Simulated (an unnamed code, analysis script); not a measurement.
## BaFe2S3: anisotropy, cost against accuracy: cost of one run

unnamed code; unnamed-code DFT on spinors with self-consistent spin-orbit coupling, moments typed along an axis; PBEsol, PAW set soft_1; PAW set soft_1. The cell holds 12 atoms.

input.yaml

```yaml
crystal:
  lattice:
    - [4.39175, -5.6095, 0.0]
    - [4.39175, 5.6095, 0.0]
    - [0.0, 0.0, 5.286]
  atoms:
    - { symbol: Ba, position: [0.3141, 0.6859, 0.25] }
    - { symbol: Ba, position: [0.6859, 0.3141, 0.75] }
    - { symbol: Fe, position: [0.8464, 0.8464, 0.0], spin: 2.26, spin_axis: [0.0, 0.0, 1.0] }
[... 3 atom lines left out ...]
    - { symbol: S, position: [0.8306, 0.5842, 0.25] }
    - { symbol: S, position: [0.1694, 0.4158, 0.75] }
    - { symbol: S, position: [0.5842, 0.8306, 0.75] }
    - { symbol: S, position: [0.4158, 0.1694, 0.25] }
    - { symbol: S, position: [0.8853, 0.1147, 0.25] }
    - { symbol: S, position: [0.1147, 0.8853, 0.75] }
kpoints:
  mp_grid: { grid: [6, 6, 7] }
hamiltonian:
  xc: pbesol
  pseudopotentials: { kind: paw_fr, paw: { folder: soft_1 }, xc_functional: pbe }
scf:
  occupations: { method: fermi_dirac, width: 0.05 }
  max_iter: 120
  convergence: { dr2_threshold: 1.0e-08 }
  lower_state_search: "off"
basis:
  ecutwfc: 420.0
magnetization:
  noncollinear: true
  spin_orbit: true
output:
  hubbard: { sites: [{ species: Fe, l: d }] }
```

Run with:

```bash
$ dft run input.yaml --threads 2 --pin off --max-ram 5632MiB --backend cpu --events-out ev --progress --plain --runs-dir out
```

For reference, a run of the same kind (12 atoms, 21 k-points, 144 bands, 5,069 plane waves and two-component spinors; 23 SCF cycles) took 8.6 min and 2.3 GiB on the same hardware.

**Question.** How long does this run take on 2 threads of Arm Neoverse V1, shared host, and how much memory does it need?

A cutoff of 420 eV is a sphere of radius 10.5 Å⁻¹, so a cell of 260 Å³ holds about V·G³/6π² = 5,090 plane waves. Symmetry cuts the 6×6×7 mesh from 252 to 52 points. The run has 52 k-points, 144 bands, 5,069 plane waves and two-component spinors. Taking the work of a cycle as k-points × spins × bands × plane waves, that is 2.5 times the reference, or 21 min at the reference's 23 cycles. The run needed 22 SCF cycles, which makes it about 20 min. One copy of the wavefunctions takes 1.1 GiB at 16 bytes a coefficient, against 0.46 GiB in the reference; grids, projectors and work arrays come on top. Measured: about 21 min, with a peak of 3.6 GiB. The estimate holds within 25 %.

[Logs and program files are shortened in this print: banners, set-up blocks, solver, clock and traceback lines can be left out without a mark of their own.]

[Logs are printed without paths, hosts, clocks, repeated set-up lines and the standing remarks that a program may print on its own settings, such as how far it seeks lower states.]

[Hosts, paths, dates, database ids (printed as entryN), source tags and the programs' standing remarks are cut or masked in the printed files.]
